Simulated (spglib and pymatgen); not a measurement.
Consider the following.

```
ZrNb2Pd9
1.0
   -1.98545     1.98545    12.19507
    1.98545    -1.98545    12.19507
    1.98545     1.98545   -12.19507
Zr Nb Pd
1 2 9
Cartesian
  0.00000   0.00000   0.00000
  0.00000   0.00000  16.26627
  0.00000   0.00000   8.12387
  0.00000   1.98545   2.10097
  1.98545   0.00000  10.09410
  1.98545   0.00000   2.10097
  0.00000   1.98545  10.09410
  1.98545   0.00000   6.09753
  0.00000   1.98545   6.09753
  0.00000   0.00000  12.19507
  0.00000   0.00000   4.10291
  0.00000   0.00000  20.28723
```

Question: Reduce this cell to its standard setting and name the space group.

Answer: Tetragonal, point group 4/mmm, Pearson symbol tI24; the primitive cell holds 12 atoms. Sites, in one of the equivalent choices of origin:

Space group I4/mmm (No. 139); a = b = 3.9709 Å, c = 24.3901 Å, α = β = γ = 90.00°

```json
[
 {"atom": "Zr", "site": "2a", "symmetry": "4/mmm", "x": "0.0000", "y": "0.0000", "z": "0.0000"},
 {"atom": "Nb", "site": "4e", "symmetry": "4mm", "x": "0.0000", "y": "0.0000", "z": "0.3331"},
 {"atom": "Pd", "site": "8g", "symmetry": "2mm.", "x": "0.0000", "y": "0.5000", "z": "0.0861"},
 {"atom": "Pd", "site": "4d", "symmetry": "-4m2", "x": "0.0000", "y": "0.5000", "z": "0.2500"},
 {"atom": "Pd", "site": "2b", "symmetry": "4/mmm", "x": "0.0000", "y": "0.0000", "z": "0.5000"},
 {"atom": "Pd", "site": "4e", "symmetry": "4mm", "x": "0.0000", "y": "0.0000", "z": "0.1682"}
]
```

The structure is the DFT-relaxed one (GGA, GGA+U or r2SCAN) of Materials Project entry mp-1215244. By spglib and pymatgen, symprec 0.01 Å.
